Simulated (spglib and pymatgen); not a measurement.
Tb$_{4}$Se$_{3}$N$_{2}$ in C2/m

Space group C2/m (No. 12); a = 13.334 Å, b = 3.937 Å, c = 10.309 Å, α = 90.00°, β = 129.74°, γ = 90.00°

```
atom  site  symmetry       x       y       z
----  ----  --------  ------  ------  ------
Tb      4i         m  0.0577  0.5000  0.3488
Tb      4i         m  0.2560  0.5000  0.1394
Se      4i         m  0.1651  0.0000  0.2714
Se      2c       2/m  0.5000  0.5000  0.5000
N       4i         m  0.3517  0.0000  0.1378
```

Question: Decompose the zone-centre vibrations into irreducible representations and say which are IR or Raman active.

Answer: Point group 2/m, 9 atoms in the primitive cell, 27 modes. Γ = 8Ag + 4Bg + 5Au + 10Bu. Acoustic: Au + 2Bu. IR active: 4Au + 8Bu. Raman active: 8Ag + 4Bg. Silent: none. (Labels as in phonopy's character tables, standard setting.)

The structure is the DFT-relaxed one (GGA, GGA+U or r2SCAN) of Materials Project entry mp-30291. By spglib and pymatgen, symprec 0.01 Å.
